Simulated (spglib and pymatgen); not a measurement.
Space group C2/m (No. 12); a = 6.702 Å, b = 8.836 Å, c = 4.954 Å, α = 90.00°, β = 102.41°, γ = 90.00°

| atom | site | symmetry | x | y | z |
|---|---|---|---|---|---|
| In | 4g | 2 | 0.0000 | 0.3070 | 0.0000 |
| Ge | 4i | m | 0.2341 | 0.0000 | 0.4072 |
| O | 8j | 1 | 0.2398 | 0.1656 | 0.2117 |
| O | 2c | 2/m | 0.5000 | 0.5000 | 0.5000 |
| O | 4i | m | 0.0903 | 0.5000 | 0.2735 |

### Question
Expand the sites to the full conventional cell.

### Answer
22 atoms, in fractional coordinates:

```json
[
 {"atom": "In", "x": "0.0000", "y": "0.3070", "z": "0.0000"},
 {"atom": "In", "x": "0.0000", "y": "0.6930", "z": "0.0000"},
 {"atom": "In", "x": "0.5000", "y": "0.1930", "z": "0.0000"},
 {"atom": "In", "x": "0.5000", "y": "0.8070", "z": "0.0000"},
 {"atom": "Ge", "x": "0.2341", "y": "0.0000", "z": "0.4072"},
 {"atom": "Ge", "x": "0.2659", "y": "0.5000", "z": "0.5928"},
 {"atom": "Ge", "x": "0.7341", "y": "0.5000", "z": "0.4072"},
 {"atom": "Ge", "x": "0.7659", "y": "0.0000", "z": "0.5928"},
 {"atom": "O", "x": "0.2398", "y": "0.1656", "z": "0.2117"},
 {"atom": "O", "x": "0.2398", "y": "0.8344", "z": "0.2117"},
 {"atom": "O", "x": "0.2602", "y": "0.3344", "z": "0.7883"},
 {"atom": "O", "x": "0.2602", "y": "0.6656", "z": "0.7883"},
 {"atom": "O", "x": "0.7398", "y": "0.3344", "z": "0.2117"},
 {"atom": "O", "x": "0.7398", "y": "0.6656", "z": "0.2117"},
 {"atom": "O", "x": "0.7602", "y": "0.1656", "z": "0.7883"},
 {"atom": "O", "x": "0.7602", "y": "0.8344", "z": "0.7883"},
 {"atom": "O", "x": "0.0000", "y": "0.0000", "z": "0.5000"},
 {"atom": "O", "x": "0.5000", "y": "0.5000", "z": "0.5000"},
 {"atom": "O", "x": "0.0903", "y": "0.5000", "z": "0.2735"},
 {"atom": "O", "x": "0.4097", "y": "0.0000", "z": "0.7265"},
 {"atom": "O", "x": "0.5903", "y": "0.0000", "z": "0.2735"},
 {"atom": "O", "x": "0.9097", "y": "0.5000", "z": "0.7265"}
]
```

Structure: Materials Project mp-5280, relaxed with DFT. Worked out with spglib and pymatgen to 0.01 Å.
